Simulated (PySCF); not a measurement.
Ge(H)2(SeH)2 (GeH₄Se₂), SMILES [SeH][GeH2][SeH]. Atoms are numbered in the order given.

```xyz
7

Ge     0.0000     0.0000     0.8763
Se    -1.9584    -0.0265    -0.4298
Se     1.9584     0.0265    -0.4298
H     -0.0983    -1.2681     1.7403
H      0.0983     1.2681     1.7403
H     -1.5767     1.1991    -1.1482
H      1.5767    -1.1991    -1.1482
```
Charge 0, spin multiplicity 1.

Geometry: PBE0-D3(BJ)/def2-SVP. The structure was generated by enumeration, and PubChem lists no compound with its InChIKey, so it may never have been made. One conformer was computed; it need not be the lowest.

The numbers are results of PBE/def2-TZVP run with PySCF, not measurements.

Atomic charges (e):

| atom | IAO | Löwdin | Mulliken |
|---|---|---|---|
| Ge1 | 0.37 | -0.05 | 0.26 |
| Se2 | -0.20 | 0.02 | -0.29 |
| Se3 | -0.20 | 0.02 | -0.29 |
| H4 | -0.06 | -0.04 | 0.03 |
| H5 | -0.06 | -0.04 | 0.03 |
| H6 | 0.07 | 0.05 | 0.13 |
| H7 | 0.07 | 0.05 | 0.13 |
